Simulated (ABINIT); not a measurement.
An input for ABINIT 10.8.3 (Cl (Cmce)):

```
acell 3*1.0 Angstrom
rprim 
  3.145000000000 -2.250000000000 0.000000000000
  3.145000000000 2.250000000000 0.000000000000
  0.000000000000 0.000000000000 8.210000000000
ntypat 1
znucl 17
natom 4
typat 1 1 1 1
xred 
  0.870000000000 0.130000000000 0.100000000000
  0.630000000000 0.370000000000 0.600000000000
  0.130000000000 0.870000000000 0.900000000000
  0.370000000000 0.630000000000 0.400000000000
pp_dirpath "pseudos"
pseudos "Cl.upf"
ecut 25
ngkpt 4 4 2
nshiftk 1
shiftk 0 0 0
kptopt 1
chksymbreak 0
istwfk *1
occopt 1
irdwfk 1
optdriver 4
nband 101
gwcalctyp 28
ecutsigx 25
symsigma 0
nkptgw 14
kptgw 
  0.0000000000 0.0000000000 0.0000000000
  0.2500000000 0.0000000000 0.0000000000
  0.5000000000 0.0000000000 0.0000000000
  0.2500000000 0.2500000000 0.0000000000
  0.5000000000 0.2500000000 0.0000000000
  -0.2500000000 0.2500000000 0.0000000000
  0.5000000000 0.5000000000 0.0000000000
  0.0000000000 0.0000000000 0.5000000000
  0.2500000000 0.0000000000 0.5000000000
  0.5000000000 0.0000000000 0.5000000000
  0.2500000000 0.2500000000 0.5000000000
  0.5000000000 0.2500000000 0.5000000000
  -0.2500000000 0.2500000000 0.5000000000
  0.5000000000 0.5000000000 0.5000000000
bdgw 
  5 20
  5 20
  5 20
  5 20
  5 20
  5 20
  5 20
  5 20
  5 20
  5 20
  5 20
  5 20
  5 20
  5 20
ecuteps 4
irdscr 1
ppmodel 1
irdqps 1
rhoqpmix 0.3
indata_prefix "in"
outdata_prefix "out"
tmpdata_prefix "tmp"
```

```sh
OMP_NUM_THREADS=1 mpirun -n 8 abinit run.abi > log
```

Q: How long will it take on 8 MPI ranks of Arm Neoverse V2, shared host, and how much memory?

It took 2.6 min; on shared hardware allow 77 s to 5.1 min. Peak host memory was 4.3 GiB.

[Paths, hosts, dates, memory and timing lines, banners, echoed tables and standing remarks are left out of the program output.]

[Logs are printed without paths, hosts, clocks, repeated set-up lines and the standing remarks that a program may print on its own settings, such as how far it seeks lower states.]

[Runs of the session that timed out or met a known fault of the program may be left out.]

[Hosts, paths, dates, database ids (printed as entryN), source tags and the programs' standing remarks are cut or masked in the printed files.]

[G0W0 gaps are taken among the corrected bands and points alone; a level outside them can change the order at an edge.]

[Where the unnamed code stands beside ABINIT at settings called matched, ABINIT's density can come from a denser mesh and the files from another edition; pairs whose starting gaps differed by over 0.03 eV were left out, so agreement reads better than it is.]
